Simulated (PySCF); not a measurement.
Gas-phase reaction: 2 B + 6 H → B₂H₆

Energies from PySCF (xtb for GFN2), thermal terms from the rigid-rotor harmonic-oscillator model, ideal gas at 1 bar. † marks an energy on the PBE0/def2-TZVP geometry and frequencies; other levels use their own. MP2 and CCSD(T) freeze the core. Open shells (unrestricted): B (multiplicity 2, electronic degeneracy 6), H (multiplicity 2); the rest are closed-shell singlets. GFN2 has no spin-polarisation term. Spin-orbit splitting is ignored; it lowers the true energy and changes the entropy of B. B3LYP is the form with VWN-RPA correlation. MP2 isn't extrapolated to the basis-set limit; its ΔH°(298 K) is -2303.5 kJ in def2-SVP and -2360.8 kJ in def2-TZVPP. CCSD(T) isn't extrapolated to the basis-set limit; its ΔH°(298 K) is -2312.6 kJ in def2-SVP and -2366.2 kJ in def2-TZVPP. The harmonic model lacks anharmonicity and excited electronic states, which grow with temperature; levels with a mode under 35 cm⁻¹ are left out.

```
level                ΔE electronic, kJ  ΔH°(298 K), kJ  ΔS°(298 K), J/K  ΔG°(1400 K), kJ
-------------------  -----------------  --------------  ---------------  ---------------
B3LYP/def2-TZVP†                 -2546           -2419             -763            -1271
CCSD(T)/def2-TZVPP†              -2494           -2366             -763            -1219
GFN2-xTB                         -3254           -3137             -762            -1996
M06-2X/def2-TZVP†                -2547           -2420             -763            -1272
MP2/def2-SVP†                    -2431           -2304             -763            -1156
MP2/def2-TZVPP†                  -2488           -2361             -763            -1213
PBE/def2-TZVP†                   -2543           -2416             -763            -1268
PBE0/def2-TZVP                   -2539           -2412             -763            -1264
r2SCAN/def2-TZVP†                -2563           -2436             -763            -1288
ωB97M-V/def2-TZVP†               -2552           -2425             -763            -1277
ωB97X-V/def2-TZVP†               -2545           -2418             -763            -1270
```
ΔH° is lowest at GFN2-xTB and highest at MP2/def2-SVP†. No reference value is set beside these.
